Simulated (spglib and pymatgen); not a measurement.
Simulated powder pattern, Co Kα, λ = 1.79026 Å (kinematic, ideal powder, no thermal factors, no anomalous dispersion; the 14 strongest lines at most, above 1 %, up to 2θ = 90°):

```tsv
2θ (°)	I/Imax (%)
26.65	28
27.07	41
28.18	38
30.30	95
31.39	53
31.84	53
32.28	52
37.33	48
41.31	37
41.40	100
43.06	63
43.81	32
48.99	65
56.56	48
```

Problem. To which candidate does the pattern belong?
A) V(CrS2)2, C2/m (No. 12), a = 12.6035 Å, b = 3.4424 Å, c = 6.0935 Å, α = γ = 90.00°, β = 118.62°
B) Tb3CrSe6, Pnnm (No. 58), a = 13.9527 Å, b = 16.7844 Å, c = 3.9385 Å, α = β = γ = 90.00°
C) Tb3CrS6, Pnnm (No. 58), a = 13.3357 Å, b = 15.9706 Å, c = 3.7788 Å, α = β = γ = 90.00°
D) Li3CrS4, P-43m (No. 215), a = b = c = 5.9388 Å, α = β = γ = 90.00°

Solution. C, Tb3CrS6, Pnnm (No. 58), a = 13.3357 Å, b = 15.9706 Å, c = 3.7788 Å, α = β = γ = 90.00°

Other candidates: V(CrS2)2, DFT-relaxed, Materials Project mp-1025224; Tb3CrSe6, DFT-relaxed, Materials Project mp-505638; Li3CrS4, DFT-relaxed, Materials Project mp-753982.

Coordinates from mp-1208516 of the Materials Project (computed, not measured). Analysis: spglib and pymatgen, 0.01 Å.
